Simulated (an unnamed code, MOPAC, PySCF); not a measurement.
Constitutional and geometric isomers with formula C2H5NO. All species are isolated molecules in the gas phase. One relaxed conformer stands for each flexible species; it need not be the lowest. Strings in code marks are SMILES.

Quantity: electronic energy of isomers of C2H5NO relative to `CC(N)=O`, in kcal/mol. Semi-empirical values (MOPAC) are differences of heats of formation.

Level 1: B3LYP/3-21G // B3LYP-D3(BJ)/def2-TZVP (PySCF)
Level 2: PBE/6-31G* // B3LYP-D3(BJ)/def2-TZVP (PySCF)
Level 3: HF/cc-pVTZ // B3LYP-D3(BJ)/def2-TZVP (unnamed code)
Level 4: PM3 // B3LYP-D3(BJ)/def2-TZVP (MOPAC)

```csv
species,level 1,level 2,level 3,level 4
`[H]/N=C\OC` (C–O–C–N torsion 0°),31.1,27.4,30.6,25.6
`CNC=O` (C–N–C–O torsion 0°),8.24,7.05,11.2,8.75
"`[H]/N=C\CO` (N–C–C–O torsion -4°, C–C–O–H torsion -74°)",42.2,36.4,33.6,20.3
`C=C(N)O`,32.5,31.0,27.7,18.0
`[H]/N=C(\C)O` (N–C–O–H torsion 0°),19.6,13.8,12.4,8.88
`C1NCO1`,60.1,49.1,53.4,31.0
"`C=NCO` (C–N–C–O torsion -130°, N–C–O–H torsion -47°)",45.7,39.7,37.9,21.6
```
